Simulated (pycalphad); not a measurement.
## Effect of Y content in Cu-Y

Source of the numbers: pycalphad with the COST 507 light-alloy database (1999); pressure 1 atm. The data set is of 1999 and partly superseded. Amounts are mole fractions of atoms.

Q: One of these alloys has its liquidus at 1078 °C, its solidus at 880 °C, and holds FCC_A1 0.96, CU6Y 0.04 at 527 °C. Which?
A) Cu-1.532Y (wt.%)
B) Cu-2.293Y (wt.%)
C) Cu-0.7678Y (wt.%)
D) Cu-6.05Y (wt.%)
E) Cu-4.557Y (wt.%)

A: C, Cu-0.7678Y (wt.%). The others: Cu-1.532Y (wt.%), liquidus 1071, solidus 880; Cu-2.293Y (wt.%), liquidus 1063, solidus 880; Cu-4.557Y (wt.%), liquidus 1034, solidus 880; Cu-6.05Y (wt.%), liquidus 1012, solidus 880

Database names, with the compositions (at.%) that they take in these runs: CU6Y: Cu 85-87 Y 13-15. FCC_A1 is fcc.
